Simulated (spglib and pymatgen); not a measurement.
```cif
data_Cs2S4Tb2
_chemical_formula_sum 'Cs2 Tb2 S4'
_space_group_name_H-M_alt 'P63/mmc'
_space_group_IT_number 194
_space_group_name_Hall '-P 6c 2c'
_cell_length_a 4.09788
_cell_length_b 4.09788
_cell_length_c 16.11868
_cell_angle_alpha 90.000
_cell_angle_beta 90.000
_cell_angle_gamma 120.000
loop_
_atom_site_label
_atom_site_type_symbol
_atom_site_symmetry_multiplicity
_atom_site_Wyckoff_symbol
_atom_site_fract_x
_atom_site_fract_y
_atom_site_fract_z
_atom_site_occupancy
Cs1 Cs 2 c 0.33333 0.66667 0.25000 1
Tb1 Tb 2 a 0.00000 0.00000 0.00000 1
S1 S 4 f 0.66667 0.33333 0.09112 1
```

Question: Which lines does a powder of this crystal give with Ag Kα radiation (λ = 0.560885 Å)?

Answer: Simulated powder pattern, Ag Kα, λ = 0.560885 Å (kinematic, ideal powder, no thermal factors, no anomalous dispersion; the 30 strongest lines at most, above 1 %, up to 2θ = 30°):

| 2θ (°) | I/Imax (%) | hkl |
|---|---|---|
| 3.99 | 9.4 | (0002) |
| 7.98 | 37 | (0004) |
| 9.06 | 4.7 | (1 0 -1 0) |
| 9.28 | 17 | (1 0 -1 1) |
| 9.91 | 100 | (1 0 -1 2) |
| 10.87 | 53 | (1 0 -1 3) |
| 12.09 | 19 | (1 0 -1 4) |
| 13.50 | 9.8 | (1 0 -1 5) |
| 15.05 | 51 | (1 0 -1 6) |
| 15.73 | 43 | (1 1 -2 0) |
| 16.00 | 8.7 | (0008) |
| 17.67 | 31 | (1 1 -2 4) |
| 18.42 | 4.5 | (1 0 -1 8) |
| 18.63 | 20 | (2 0 -2 2) |
| 19.16 | 11 | (2 0 -2 3) |
| 19.89 | 4.9 | (2 0 -2 4) |
| 20.20 | 8.7 | (1 0 -1 9) |
| 21.84 | 18 | (2 0 -2 6) |
| 22.03 | 11 | (1 0 -1 10) |
| 22.51 | 20 | (1 1 -2 8) |
| 24.47 | 17 | (2 1 -3 2) |
| 24.89 | 9.9 | (2 1 -3 3) |
| 25.46 | 4.6 | (2 1 -3 4) |
| 25.71 | 4.2 | (2 0 -2 9) |
| 27.03 | 18 | (2 1 -3 6) |
| 27.19 | 5.5 | (2 0 -2 10) |
| 27.43 | 8.3 | (3 0 -3 0) |
| 28.61 | 7.3 | (3 0 -3 4) |
| 28.91 | 13 | (1 1 -2 12) |
| 29.67 | 5.5 | (1 0 -1 14) |

Structure: Materials Project mp-972199, relaxed with DFT. Analysis: spglib and pymatgen, 0.01 Å.
